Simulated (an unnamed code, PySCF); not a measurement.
Dissociation curve of SiF, doublet.

UKS-PBE = unrestricted PBE/cc-pVDZ (unnamed code); UCCSD = CCSD on UHF/cc-pVDZ, 6 core orbitals frozen run with PySCF 2.14.0; UKS-B3LYP/LANL2DZ = unrestricted B3LYP/LANL2DZ, with its core potentials past Ne (PySCF).

Energies are in kJ/mol, each relative to the lowest point of its own curve near equilibrium.

| R / Å | UKS-PBE | UCCSD | UKS-B3LYP/LANL2DZ |
|---|---|---|---|
| 1.21 | 731.4 | 727.5 | 733.4 |
| 1.28 | 451.5 | 445.7 | 459.6 |
| 1.38 | 204.5 | 198.4 | 216.1 |
| 1.45 | 103.9 | 98.5 | 115.2 |
| 1.53 | 37.5 | 33.6 | 46.3 |
| 1.55 | ? | 23.5 | 34.9 |
| 1.61 | ? | 4.9 | 11.6 |
| 1.67 | 0.0 | 0.0 | ? |
| 1.72 | 2.0 | 3.8 | 0.0 |
| 1.78 | ? | 15.4 | 5.2 |
| 1.86 | 31.7 | 39.3 | ? |
| 2.02 | 88.0 | ? | 66.9 |
| 2.17 | 147.2 | 169.7 | 119.1 |

Q: What belongs in the gaps?

A: 
- 1.55, UKS-PBE: 27.0
- 1.61, UKS-PBE: 6.8
- 1.67, UKS-B3LYP/LANL2DZ: 1.2
- 1.78, UKS-PBE: 11.2
- 1.86, UKS-B3LYP/LANL2DZ: 20.3
- 2.02, UCCSD: 103.1

The scan ran from 1.21 to 6.40 Å; beyond the distances shown one of the unrestricted levels run for this scan, shown here or not, changes its spin distribution in one step.
